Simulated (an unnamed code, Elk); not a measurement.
# How VSCl2 (model structure) absorbs and reflects light

Aim: the dielectric function of VSCl2 (model structure), and the optical constants that follow from it. The structure is a model built here, which may or may not match a known phase. It was built so: All Br replaced by Cl and O replaced by S in the P-1 structure of VBr2O. The cell is first relaxed with the unnamed code.

Program: Elk 11.2.3 (patched build). Level of theory: DFT, PBE, all-electron APW+lo, Dirac cores, scalar-relativistic bands, independent-particle optical response without local fields. Results are calculated unless marked as measured.

## 1. Starting point

It takes space group P-1 (No. 2, triclinic). The conventional cell has a = 3.625 Å, b = 3.689 Å, c = 7.074 Å, α = 75.12°, β = 75.70°, γ = 89.98°. Nearest to V lie 2 S at 1.81 Å and 4 Cl at 2.56 Å. Cl has 2 V at 2.56 Å nearest. Nearest to S lie 2 V at 1.81 Å. All Br replaced by Cl and O replaced by S in the P-1 structure of VBr2O. Farther neighbours and most contacts between anions are not listed.

## 2. Relaxation

The structure was built or cut out here, so it is relaxed before any spectrum is computed.

This step: DFT, PBE, plane-wave PAW, default files, scalar-relativistic, relaxation (unnamed code).

Contents of input.yaml:

```yaml
crystal:
  lattice:
    - [3.62513233, 0.0, 0.0]
    - [0.00097667, 3.68879208, 0.0]
    - [1.74758472, 1.81595888, 6.60986041]
  atoms:
    - { symbol: V, position: [0.0, 0.0, 0.0], spin: 2.0 }
    - { symbol: Cl, position: [0.13002258, 0.63268383, 0.73067338] }
    - { symbol: Cl, position: [0.86997742, 0.36731617, 0.26932662] }
    - { symbol: S, position: [0.5, 0.0, 0.0] }
magnetization:
  spin_polarized: true
kpoints:
  mp_grid: { grid: [6, 6, 4] }
scf:
  occupations: { method: fermi_dirac, width: 0.05 }
hamiltonian:
  xc: pbe
output:
  forces: true
  stress: true
relax:
  f_tol: 0.02
  max_steps: 50
  cell: {}
```

On the command line:

```bash
> dft run input.yaml --threads 2 --pin off --max-ram 5120MiB --backend cpu --events-out ev --progress --plain --runs-dir out
```

Numbers of over 12 decimals in the logs are rounded to 6 here.

What it wrote:

```text
Engine: dft, aarch64-unknown-linux-gnu
Pseudopotentials: kind: paw
Pseudopotential: V, paw, valence charge 13, recommended cutoff 420 eV (normal), V.paw
Pseudopotential: Cl, paw, valence charge 7, recommended cutoff 420 eV (normal), Cl.paw
Pseudopotential: S, paw, valence charge 6, recommended cutoff 420 eV (normal), S.paw
Functional definition: PBE
  parameter kappa = 0.804
  parameter beta = 0.066725
  exchange = pbe_x(kappa = kappa, mu = beta*pi^2/3)
  correlation = pbe_c(beta = beta)
Crystal: 4 atoms, lattice volume = 88.389 Å³
Basis set: ecut = 420 eV, 1717 PW (Γ), exchange–correlation on 50×50×96 points (8 copies of the dense FFT grid, shifted against one another)
Bands: 22, of which v1, the nominal top of the filled ones, is band 17 counted from 1 (16 counted from 0)
Symmetry: 2 space group operations
Space group: P-1 (ITA 2), of the structure as read, at distance tolerance 4.5e-5 Å
Magnetic group: BNS 2.4 (UNI 4), of the structure as read, at distance tolerance 4.5e-5 Å
k-points: 76 of 144
Non-local potential: V, projectors of the file, l = 0: 3, l = 1: 2, l = 2: 3, l = 3: 1
Non-local potential: Cl, projectors of the file, l = 0: 2, l = 1: 2, l = 2: 2
Non-local potential: S, projectors of the file, l = 0: 2, l = 1: 2, l = 2: 2
PAW form: soft (Blöchl's): semilocal exchange-correlation on the pseudo side does not see the compensation charge
PAW one-centre angular grid: V, 590 points (default); XC on 64 Gauss nodes
PAW one-centre angular grid: Cl, 110 points (default); XC on 64 Gauss nodes
PAW one-centre angular grid: S, 110 points (default); XC on 64 Gauss nodes
Initial density: superposition of atomic densities (chi_scale 0.1, normalization cell, long waves kept (reshape's long-wave potential 0.31 eV rms))
Starting moments: Σ|m| = 2 μB on 1 of 4 sites
Initial wavefunctions: pseudopotential atomic-orbital guess
Functional: x = pbe(κ = 0.804, μ = 0.219515), c = pbe(β = 0.066725)
SCF iter   1: F=—  HF=-5972.976473 eV  |F-HF|=—  |Δ(HF+E_count)|=         —  Δρ=6.53e-2 (↑6.03e-2 ↓6.53e-2)  dr2=3.61e1  dr2_m=1.75e-1  M=1.036 μB ∫|m|=2.141 μB  β_m=0.30  ethr=3.10e-3  ⟨swp⟩=6.7  Hψ=17236  notcnv=0
Mixer restart at iter 1: flushing history
preconditioner: auto → Kerker (q_TF=auto, 2.315 Å⁻¹)  [metal: Δε(μ)=0.011 eV  Ē_g=8.726 eV  σ=0.050 eV  W_gap=0.05  n_scr=20 (ndim 8)  ℏωp=19.7 eV  f_vac=0.095  D(μ)=3.28/eV (n_scr^D=24)]
spin=Collinear: Kerker preconditioning applied to the charge; magnetization (m = ρ↑ − ρ↓) channel mixes plain (no charge-response kernel on spin).
SCF iter   2: F=—  HF=-5973.475196 eV  |F-HF|=—  |Δ(HF+E_count)|=   4.99e-1  Δρ=4.11e-2 (↑2.80e-2 ↓4.11e-2)  dr2=1.29e1  dr2_m=1.77e-1  M=0.918 μB ∫|m|=1.904 μB  β_m=0.46  ethr=3.10e-3  ⟨swp⟩=3.0  Hψ=8303  notcnv=0  defer=52
SCF iter   3: F=—  HF=-5972.936843 eV  |F-HF|=—  |Δ(HF+E_count)|=   5.38e-1  Δρ=1.86e-2 (↑1.16e-2 ↓1.86e-2)  dr2=2.22e0  dr2_m=7.76e-2  M=0.898 μB ∫|m|=1.556 μB  β_m=0.58  ethr=3.10e-3  ⟨swp⟩=3.2  Hψ=7456  notcnv=0  defer=76
SCF iter   4: F=—  HF=-5972.574414 eV  |F-HF|=—  |Δ(HF+E_count)|=   3.62e-1  Δρ=1.28e-2 (↑1.28e-2 ↓5.98e-3)  dr2=3.88e-1  dr2_m=3.31e-2  M=0.794 μB ∫|m|=1.233 μB  β_m=0.69  ethr=3.10e-3  ⟨swp⟩=3.2  Hψ=6677  notcnv=0  defer=88
SCF iter   5: F=—  HF=-5972.603088 eV  |F-HF|=—  |Δ(HF+E_count)|=   2.87e-2  Δρ=8.56e-3 (↑8.56e-3 ↓3.34e-3)  dr2=1.41e-1  dr2_m=1.59e-2  M=0.659 μB ∫|m|=0.984 μB  β_m=0.85  ethr=1.18e-3  ⟨swp⟩=3.2  Hψ=7230  notcnv=0  defer=88
SCF iter   6: F=—  HF=-5972.677688 eV  |F-HF|=—  |Δ(HF+E_count)|=         —  Δρ=4.90e-3 (↑4.90e-3 ↓4.07e-3)  dr2=1.47e-2  dr2_m=1.39e-2  M=0.499 μB ∫|m|=0.647 μB  β_m=0.85  ethr=4.27e-4  ⟨swp⟩=2.6  Hψ=5923  notcnv=0  defer=88
Mixer restart at iter 6: flushing history
SCF iter   7: F=—  HF=-5972.681594 eV  |F-HF|=—  |Δ(HF+E_count)|=   3.91e-3  Δρ=2.20e-3 (↑9.12e-4 ↓2.20e-3)  dr2=9.59e-3  dr2_m=8.48e-4  M=0.493 μB ∫|m|=0.620 μB  β_m=0.92  ethr=4.47e-5  ⟨swp⟩=2.6  Hψ=6873  notcnv=0  defer=90
SCF iter   8: F=—  HF=-5972.684270 eV  |F-HF|=—  |Δ(HF+E_count)|=   2.68e-3  Δρ=1.06e-3 (↑1.06e-3 ↓5.23e-4)  dr2=3.29e-3  dr2_m=1.59e-4  M=0.488 μB ∫|m|=0.605 μB  β_m=0.91  ethr=2.91e-5  ⟨swp⟩=2.1  Hψ=6532  notcnv=0  defer=84
SCF iter   9: F=—  HF=-5972.684489 eV  |F-HF|=—  |Δ(HF+E_count)|=   2.19e-4  Δρ=3.52e-4 (↑3.52e-4 ↓2.44e-4)  dr2=1.36e-3  dr2_m=7.88e-6  M=0.489 μB ∫|m|=0.602 μB  β_m=0.96  ethr=9.98e-6  ⟨swp⟩=2.0  Hψ=6599  notcnv=0  defer=81
SCF iter  10: F=—  HF=-5972.684646 eV  |F-HF|=—  |Δ(HF+E_count)|=   1.56e-4  Δρ=1.17e-4 (↑9.78e-5 ↓1.17e-4)  dr2=1.47e-4  dr2_m=4.38e-7  M=0.489 μB ∫|m|=0.602 μB  β_m=0.96  ethr=4.11e-6  ⟨swp⟩=2.2  Hψ=5062  notcnv=0  defer=81
SCF iter  11: F=—  HF=-5972.684646 eV  |F-HF|=—  |Δ(HF+E_count)|=   6.64e-7  Δρ=4.61e-5 (↑4.61e-5 ↓3.29e-5)  dr2=1.19e-5  dr2_m=1.77e-7  M=0.489 μB ∫|m|=0.602 μB  β_m=0.98  ethr=4.44e-7  ⟨swp⟩=2.0  Hψ=4814  notcnv=0  defer=81
SCF iter  12: F=—  HF=-5972.684665 eV  |F-HF|=—  |Δ(HF+E_count)|=   1.84e-5  Δρ=1.15e-5 (↑1.15e-5 ↓9.37e-6)  dr2=5.62e-7  dr2_m=3.46e-8  M=0.489 μB ∫|m|=0.602 μB  β_m=0.99  ethr=3.61e-8  ⟨swp⟩=2.3  Hψ=4565  notcnv=0  defer=81
SCF iter  13: F=—  HF=-5972.684665 eV  |F-HF|=—  |Δ(HF+E_count)|=   1.89e-7  Δρ=4.21e-6 (↑4.21e-6 ↓2.77e-6)  dr2=5.01e-8  dr2_m=1.69e-9  M=0.489 μB ∫|m|=0.602 μB  β_m=1.00  ethr=1.70e-9  ⟨swp⟩=2.0  Hψ=4879  notcnv=0  defer=81
SCF iter  14: F=-5972.684665 eV  HF=-5972.684665 eV  |F-HF|=1.67e-8  |Δ(HF+E_count)|=   3.05e-8  Δρ=2.62e-6 (↑2.62e-6 ↓1.74e-6)  dr2=2.49e-8  dr2_m=4.42e-10  M=0.489 μB ∫|m|=0.602 μB  ethr=1.52e-10  ⟨swp⟩=2.0  Hψ=11037  notcnv=0
SCF 1 converged in 14 iterations: F = -5972.684665 eV  dr2 = 2.49e-8
  greatest PAW one-centre occupation: 1.000 electrons in one spin orbital (limit 2), on the V atom at site 0 (counted from 0), in its partial waves of l = 0
relax step   1: F+E_penalty+E_count = -5972.68466482 eV  Δ(F+E_penalty+E_count) = +0.000e0 eV  max|allowed force component| = 6.855e-1 eV/Å  Δτ_max = 0.0000 Å  P = +24.523 GPa  Ω = 88.389 Å³  (14 SCF iters, dr2 threshold 1.00e-7 eV, accepted)
Crystal: 4 atoms, lattice volume = 92.128 Å³
Basis set: ecut = 420 eV, 1797 PW (Γ), exchange–correlation on 50×50×96 points (8 copies of the dense FFT grid, shifted against one another)
Initial density: handed on by an earlier stage of this run
Starting moments: Σ|m| = 2 μB on 1 of 4 sites; this step starts from the density that it was given
Initial wavefunctions: those handed on with the density
iter 1 solved again at ethr=2.40e-4 eV; its pass at ethr=3.10e-3 eV (dr2=7.91e-2 eV) is discarded
[...]
relax step   9: F+E_penalty+E_count = -5976.92342901 eV  Δ(F+E_penalty+E_count) = -5.410e-5 eV  max|allowed force component| = 1.756e-3 eV/Å  Δτ_max = 0.0034 Å  P = -0.013 GPa  Ω = 99.507 Å³  energy of the carried Pulay correction = -1.854e-3 eV  (10 SCF iters, accepted)
relax step  10: F+E_penalty+E_count = -5976.92351477 eV  Δ(F+E_penalty+E_count) = -8.577e-5 eV  max|allowed force component| = 3.330e-3 eV/Å  Δτ_max = 0.0061 Å  P = -0.011 GPa  Ω = 99.170 Å³  energy of the carried Pulay correction = -1.801e-3 eV  (12 SCF iters, accepted)
relax step  11: F+E_penalty+E_count = -5976.92353883 eV  Δ(F+E_penalty+E_count) = -2.405e-5 eV  max|allowed force component| = 1.026e-3 eV/Å  Δτ_max = 0.0021 Å  P = -0.003 GPa  Ω = 99.066 Å³  energy of the carried Pulay correction = -1.785e-3 eV  (9 SCF iters, accepted)
relax step  12: F+E_penalty+E_count = -5976.97563667 eV  Δ(F+E_penalty+E_count) = -5.210e-2 eV  max|allowed force component| = 3.158e-3 eV/Å  Δτ_max = 0.0000 Å  P = +0.650 GPa  Ω = 99.066 Å³  stress off target by 1.68e0 GPa  SCF on the basis re-selected at this cell (its energy is not comparable with the rows above)  (13 SCF iters)
relax step  13: F+E_penalty+E_count = -5976.98071953 eV  Δ(F+E_penalty+E_count) = -5.083e-3 eV  max|allowed force component| = 6.609e-3 eV/Å  Δτ_max = 0.0317 Å  P = +0.181 GPa  Ω = 101.492 Å³  energy of the carried Pulay correction = -2.404e-4 eV  (8 SCF iters, dr2 threshold 4.00e-7 eV, accepted)
relax step  14: F+E_penalty+E_count = -5976.98138659 eV  Δ(F+E_penalty+E_count) = -6.671e-4 eV  max|allowed force component| = 2.688e-3 eV/Å  Δτ_max = 0.0157 Å  P = -0.019 GPa  Ω = 102.676 Å³  energy of the carried Pulay correction = -3.876e-4 eV  (9 SCF iters, dr2 threshold 4.00e-7 eV, accepted)
relax step  15: F+E_penalty+E_count = -5976.98142761 eV  Δ(F+E_penalty+E_count) = -4.102e-5 eV  max|allowed force component| = 1.264e-3 eV/Å  Δτ_max = 0.0067 Å  P = +0.002 GPa  Ω = 103.029 Å³  energy of the carried Pulay correction = -4.351e-4 eV  (10 SCF iters, dr2 threshold 1.27e-8 eV, accepted)
Basis set: ecut = 420 eV, 1999 PW (Γ), exchange–correlation on 64×48×96 points (8 copies of the dense FFT grid, shifted against one another)
iter 1 solved again at ethr=2.64e-7 eV; its pass at ethr=3.10e-3 eV (dr2=8.73e-5 eV) is discarded
SCF iter   1: F=—  HF=-5976.981511 eV  |F-HF|=—  |Δ(HF+E_count)|=         —  Δρ=4.60e-5 (↑4.60e-5 ↓3.43e-5)  dr2=2.34e-7  dr2_m=1.03e-7  M=1.021 μB ∫|m|=1.821 μB  β_m=0.65  ethr=2.64e-7  ⟨swp⟩=3.0  Hψ=25420  notcnv=0
preconditioner: auto → none  [metal: Δε(μ)=0.009 eV  Ē_g=8.301 eV  σ=0.050 eV  W_gap=0.05  n_scr=16 (ndim 8)  ℏωp=18.3 eV  f_vac=0.203  D(μ)=2.87/eV (n_scr^D=16)]
SCF iter   2: F=—  HF=-5976.981797 eV  |F-HF|=—  |Δ(HF+E_count)|=   2.86e-4  Δρ=1.61e-5 (↑1.61e-5 ↓1.21e-5)  dr2=3.46e-8  dr2_m=1.42e-8  M=1.021 μB ∫|m|=1.821 μB  β_m=0.63  ethr=7.08e-10  ⟨swp⟩=2.2  Hψ=5997  notcnv=0
SCF iter   3: F=—  HF=-5976.981836 eV  |F-HF|=—  |Δ(HF+E_count)|=   3.94e-5  Δρ=2.60e-6 (↑2.60e-6 ↓1.78e-6)  dr2=2.45e-8  dr2_m=7.81e-10  M=1.021 μB ∫|m|=1.821 μB  β_m=0.52  ethr=1.05e-10  ⟨swp⟩=2.0  Hψ=5610  notcnv=0
SCF iter   4: F=—  HF=-5976.981836 eV  |F-HF|=—  |Δ(HF+E_count)|=   2.81e-7  Δρ=1.22e-6 (↑1.22e-6 ↓3.70e-7)  dr2=6.49e-10  dr2_m=4.31e-10  M=1.021 μB ∫|m|=1.821 μB  β_m=0.72  ethr=7.43e-11  ⟨swp⟩=2.0  Hψ=4746  notcnv=0
SCF iter   5: F=—  HF=-5976.981841 eV  |F-HF|=—  |Δ(HF+E_count)|=   4.21e-6  Δρ=4.36e-7 (↑4.36e-7 ↓2.79e-7)  dr2=1.82e-10  dr2_m=6.42e-11  M=1.021 μB ∫|m|=1.821 μB  β_m=0.81  ethr=1.97e-12  ⟨swp⟩=3.0  Hψ=7473  notcnv=0
SCF iter   6: F=—  HF=-5976.981841 eV  |F-HF|=—  |Δ(HF+E_count)|=   2.73e-9  Δρ=2.24e-7 (↑2.24e-7 ↓1.02e-7)  dr2=2.65e-11  dr2_m=1.89e-11  M=1.021 μB ∫|m|=1.821 μB  β_m=0.91  ethr=1.00e-12  ⟨swp⟩=2.1  Hψ=5206  notcnv=0
SCF iter   7: F=—  HF=-5976.981841 eV  |F-HF|=—  |Δ(HF+E_count)|=  1.10e-10  Δρ=9.72e-8 (↑9.72e-8 ↓7.90e-8)  dr2=2.52e-11  dr2_m=8.37e-13  M=1.021 μB ∫|m|=1.821 μB  β_m=0.75  ethr=1.00e-12  ⟨swp⟩=2.0  Hψ=4880  notcnv=0
SCF iter   8: F=-5976.981841 eV  HF=-5976.981841 eV  |F-HF|=8.19e-12  |Δ(HF+E_count)|=  9.37e-11  Δρ=9.07e-8 (↑9.07e-8 ↓2.96e-8)  dr2=1.86e-11  dr2_m=1.22e-12  M=1.021 μB ∫|m|=1.821 μB  ethr=1.00e-12  ⟨swp⟩=3.0  Hψ=10819  notcnv=0
SCF 16 converged in 8 iterations: F = -5976.981841 eV  dr2 = 1.86e-11
relax step  16: F+E_penalty+E_count = -5976.98184062 eV  Δ(F+E_penalty+E_count) = -4.130e-4 eV  max|allowed force component| = 1.399e-3 eV/Å  Δτ_max = 0.0000 Å  P = -0.003 GPa  Ω = 103.029 Å³  stress off target by 2.01e-2 GPa  SCF on the basis re-selected at this cell (its energy is not comparable with the rows above)  (8 SCF iters)
basis re-selected at this cell: Δ(F+E_penalty+E_count) = -4.130e-4 eV, ΔP = -0.004 GPa vs the last step (what re-selecting the basis moved, of the pressure what is left beyond the Pulay correction that the steps carried, after the strain that the cell walked since its last selection, with what the two solves' SCF thresholds leave and, on support functions, any second-order correction that the steps lacked; it is no measure of the basis error at this ecutwfc). The dense FFT grid was sized anew with the basis: this SCF ran on 32×24×48 points, the steps before it on 30×24×48, so part of this shift can come from that change (see relax.cell in the input reference). [rest of the remark cut]
SCF converged after 8 iterations
Magnetization: 1.0209 μB (17.0104 up, 15.9896 down)
Absolute magnetization: 1.8199 μB (∫|ρ↑−ρ↓|, with the PAW one-centre terms)
Spin contamination: 0.1321 ħ² per cell (⟨S²⟩ above its minimum at these occupations)
Per-site moments (μB) at R_I (Å): [(1.135065, 0.929509), (-0.013775, 0.993100), (-0.013775, 0.993100), (-0.216475, 0.929509)]
Free energy (F): -5976.981841 eV
Harris-Foulkes:  -5976.981841 eV  (|F-HF|=8.19e-12)
Internal energy: -5976.960135 eV  (E = F + TS)
E sigma→0 (E₀):  -5976.970988 eV
Entropy (-TS):   -0.021706 eV (-5.426 meV/atom)
Fermi energy:    3.357157 eV
--- Per-component energies (eV) ---
  E_band       = -387.945313
  E_kinetic    = 761.331610
  E_local      = -3110.048526  (includes V_loc(G=0)·N_el)
  E_nonlocal   = 39.295385
  E_hartree    = 1305.030155
  E_xc         = -439.666869
  E_vxc        = -493.896841  (∫ρ·V_xc dr)
  E_paw        = -3030.688271  (= ΣΔE_a)
  E_vpaw       = -194.687913  (= ΣTr[D̂ρ^β])
  E_aug_tail   = 0.000451  (compensation charges beyond the density's cutoff)
  E_ewald      = -1502.214069
  E_smearing   = -0.021706  (= −TS)
  E_closure    = -0.000000  (closes the sum)
  Σ components = -5976.981841   (vs F -5976.981841, Δ=0.00e0)
--- Forces (eV/Å), atoms counted from 1 ---
  atom   1  V      0.00000000     0.00000000     0.00000000
  atom   2  Cl    -0.00020549     0.00003086     0.00139915
  atom   3  Cl     0.00020549    -0.00003086    -0.00139915
  atom   4  S      0.00000000     0.00000000     0.00000000
  max |Σ_I F_I| component: 0.00e0 eV/Å
--- Stress (GPa, compression-positive) ---
       -0.018036       0.000020       0.006600
        0.000020      -0.008407       0.000646
        0.006600       0.000646       0.018907
  P = ⅓ Tr σ = -0.0025 GPa (-0.025 kbar)
--- Relaxed structure (14 steps of the walk, 14 accepted, 2 SCFs on fresh bases) ---
  F+E_penalty+E_count = -5976.98184062 eV   max|allowed force component| = 1.399e-3 eV/Å   (the final SCF, on the basis selected at the relaxed cell)
  cell:  # Å, volume = 103.0286 Å³
    - [4.506697, -0.000683216, 0.010997]
    - [0.000518964, 3.495020, 0.00475198]
    - [2.192273, 1.728747, 6.548786]
  atoms:
    - { symbol: V, position: [0.0, 0.0, 0.0] }
    - { symbol: Cl, position: [0.124111, 0.625897, 0.746829] }
    - { symbol: Cl, position: [0.875889, 0.374103, 0.253171] }
    - { symbol: S, position: [0.5, 1.0842021724855044e-19, 1.0842021724855044e-19] }
```

Elapsed: 2.4 min, on 2 threads of Arm Neoverse V2, shared host; peak memory 0.56 GiB.

The steps of the relaxation:

```tsv
step	energy less that of the first step (eV)	largest force component (eV/Å)	pressure (GPa)	volume (Å³)
1	0.0000	0.6855	24.52	88.39
2	-1.9060	0.5901	15.74	92.13
3	-3.1361	0.4374	9.21	95.28
4	-3.8511	0.3190	4.31	98.56
5	-4.1877	0.0532	1.86	98.86
6	-4.2344	0.0839	-0.83	101.64
7	-4.2380	0.0630	0.17	100.13
8	-4.2387	0.0023	-0.01	99.68
9	-4.2388	0.0018	-0.01	99.51
10	-4.2389	0.0033	-0.01	99.17
11	-4.2389	0.0010	0.00	99.07
12*	-4.2910	0.0032	0.65	99.07
13	-4.2961	0.0066	0.18	101.49
14	-4.2967	0.0027	-0.02	102.68
15	-4.2968	0.0013	0.00	103.03
16*	-4.2972	0.0014	0.00	103.03
```

Relaxation steps marked * repeat the geometry before them on a plane-wave basis chosen anew for their cell, so energy and pressure can jump there.

The run keeps the 2 symmetry operations that it works with, so distortions that break them were not tested.

```tsv
cell as run	before	after	change
a (Å)	3.625	4.507	+24.3 %
b (Å)	3.689	3.495	-5.3 %
c (Å)	7.074	7.119	+0.6 %
α (°)	75.12	75.87	+1.0 %
β (°)	75.70	71.93	-5.0 %
γ (°)	89.98	90.00	+0.0 %
volume (Å³/atom)	22.10	25.76	+16.6 %
```

The atoms that moved most (Å, as changes of fractional coordinates times the final cell):

```tsv
atom	dx	dy	dz	length
Cl3	-0.009	-0.004	-0.106	0.106
Cl2	0.009	0.004	0.106	0.106
```

The relaxation ends with a largest force component of 0.0014 eV/Å and a pressure of 0.00 GPa.

[end of part 1 of 3]

[Machine, clock and banner lines and Python warnings are left out of the logs.]

[Logs are printed without paths, hosts, clocks, repeated set-up lines and the standing remarks that a program may print on its own settings, such as how far it seeks lower states.]

[Hosts, paths, dates, database ids (printed as entryN), source tags and the programs' standing remarks are cut or masked in the printed files.]
